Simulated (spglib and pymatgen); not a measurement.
La(FeGe)$_{2}$ in I4/mmm

```cif
data_Fe4Ge4La2
_chemical_formula_sum 'La2 Fe4 Ge4'
_space_group_name_H-M_alt 'I4/mmm'
_space_group_IT_number 139
_space_group_name_Hall '-I 4 2'
_cell_length_a 4.08117
_cell_length_b 4.08117
_cell_length_c 10.95788
_cell_angle_alpha 90.000
_cell_angle_beta 90.000
_cell_angle_gamma 90.000
loop_
_atom_site_label
_atom_site_type_symbol
_atom_site_symmetry_multiplicity
_atom_site_Wyckoff_symbol
_atom_site_fract_x
_atom_site_fract_y
_atom_site_fract_z
_atom_site_occupancy
La1 La 2 a 0.00000 0.00000 0.00000 1
Fe1 Fe 4 d 0.00000 0.50000 0.25000 1
Ge1 Ge 4 e 0.00000 0.00000 0.37899 1
```

### Question
What layers does a cut along (110) meet, and what is the surface unit cell?

### Answer
Surface mesh 5.772 Å × 6.192 Å, angle 117.8°, area 31.62 Å². The stacking repeats (up to a lateral shift) every 2.886 Å. Layers (atoms within 0.1 Å grouped), per mesh:

| layer | height (Å) | atoms | gap to next (Å) |
|---|---|---|---|
| 1 | 0.00 | Fe2 | 1.44 |
| 2 | 1.44 | Ge2 La | 1.44 |

Structure: Materials Project mp-20527, relaxed with DFT. Analysis: spglib and pymatgen, 0.01 Å.
